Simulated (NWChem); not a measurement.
|  | SMILES | formula | geometry optimised at |
|---|---|---|---|
| A | C[O][Pb][F] | CH3FOPb, singlet | PBE0/def2-SVP |
| B | OB(Cl)Cl | BHOCl2 | B3LYP/6-31G* (spherical d) |
| C | OBCl | BH2OCl | B3LYP/6-31G* (spherical d) |
| D | OB(Cl)Br | BHOBrCl | B3LYP/6-31G* (spherical d) |

Q: Rank by static isotropic polarisability, lowest first, as NWChem gives it at PBE/def2-SVPD; def2 core potentials past Kr. Flexible species stand in one conformer each, which need not be the lowest.

A: C (35.3 bohr³), B (48.2 bohr³), D (56.3 bohr³), A (62.2 bohr³)
